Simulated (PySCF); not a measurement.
Gas-phase reaction: GeCl₄ + 2 HCl = GeH₂Cl₂ + 2 Cl₂

Computed with PySCF and rigid-rotor harmonic-oscillator thermochemistry at 1 bar. † marks an energy on the PBE0/def2-TZVP geometry and frequencies; other levels use their own. MP2 and CCSD(T) freeze the core. 6-31G* has spherical d functions here. All species are closed-shell singlets. B3LYP is the form with VWN-RPA correlation. Ge: all electrons, no relativistic terms. MP2 isn't extrapolated to the basis-set limit; its ΔH°(298 K) is 544.4 kJ in def2-SVP and 517.6 kJ in def2-TZVPP. CCSD(T) isn't extrapolated to the basis-set limit; its ΔH°(298 K) is 513.0 kJ in def2-SVP and 489.9 kJ in def2-TZVPP. The harmonic model lacks anharmonicity and excited electronic states, which grow with temperature; levels with a mode under 35 cm⁻¹ are left out.

| level | ΔE electronic, kJ | ΔH°(298 K), kJ | ΔS°(298 K), J/K | ΔG°(1600 K), kJ |
|---|---|---|---|---|
| B3LYP/6-31G* | 449 | 448 | 24 | 420 |
| CCSD(T)/def2-TZVPP† | 491 | 490 | 24 | 463 |
| MP2/def2-SVP† | 545 | 544 | 24 | 517 |
| MP2/def2-TZVPP† | 519 | 518 | 24 | 491 |
| PBE/def2-TZVP† | 438 | 437 | 24 | 410 |
| PBE0/def2-SVP† | 497 | 496 | 24 | 469 |
ΔH° is lowest at PBE/def2-TZVP† and highest at MP2/def2-SVP†. No reference value is set beside these.
